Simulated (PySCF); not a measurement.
Gas-phase reaction: In₂O + 6 H → 2 InH₃ + O

Energies from PySCF, thermal terms from the rigid-rotor harmonic-oscillator model, ideal gas at 1 bar. † marks an energy on the PBE0/def2-TZVP geometry and frequencies. MP2 and CCSD(T) freeze the core. Open shells (unrestricted): H (multiplicity 2), O (multiplicity 3, electronic degeneracy 9); the rest are closed-shell singlets. Spin-orbit splitting is ignored; it lowers the true energy and changes the entropy of O. B3LYP is the form with VWN-RPA correlation. In: scalar-relativistic def2 core potential, no spin-orbit coupling. InH₃: computed as isolated molecules; such fragments, hydroxides, amides, oligomers or adducts are transient or little studied in the gas. MP2 isn't extrapolated to the basis-set limit; its ΔH°(298 K) is -513.0 kJ in def2-SVP and -492.6 kJ in def2-TZVPP. CCSD(T) isn't extrapolated to the basis-set limit; its ΔH°(298 K) is -617.8 kJ in def2-SVP and -637.9 kJ in def2-TZVPP. The harmonic model lacks anharmonicity and excited electronic states, which grow with temperature; levels with a mode under 35 cm⁻¹ are left out. Soft modes under 120 cm⁻¹ make the harmonic entropy rough for In₂O. Warning, large T1 diagnostic: In₂O (CCSD(T)/def2-TZVPP†).

ΔH° and ΔS° at 298 K: B3LYP/def2-TZVP† -618 kJ, -373 J/K; BLYP/def2-TZVP† -551 kJ, -373 J/K; CCSD(T)/def2-SVP† -618 kJ, -373 J/K; CCSD(T)/def2-TZVPP† -638 kJ, -373 J/K; M06-2X/def2-TZVP† -585 kJ, -373 J/K; MP2/def2-SVP† -513 kJ, -373 J/K.

Task: With the heat capacities included, give log10 K (1 bar) at 500, 1000, 1200, 1800, 2000 K from B3LYP/def2-TZVP†, BLYP/def2-TZVP†, CCSD(T)/def2-SVP†, CCSD(T)/def2-TZVPP†, M06-2X/def2-TZVP†, MP2/def2-SVP†.

Result: 
```tsv
T (K)	B3LYP/def2-TZVP†	BLYP/def2-TZVP†	CCSD(T)/def2-SVP†	CCSD(T)/def2-TZVPP†	M06-2X/def2-TZVP†	MP2/def2-SVP†
500	44.7	37.7	44.7	46.8	41.2	33.7
1000	11.4	7.9	11.4	12.4	9.6	5.9
1200	5.7	2.8	5.7	6.6	4.3	1.1
1800	-3.8	-5.7	-3.8	-3.2	-4.7	-6.8
2000	-5.7	-7.5	-5.7	-5.2	-6.6	-8.4
```
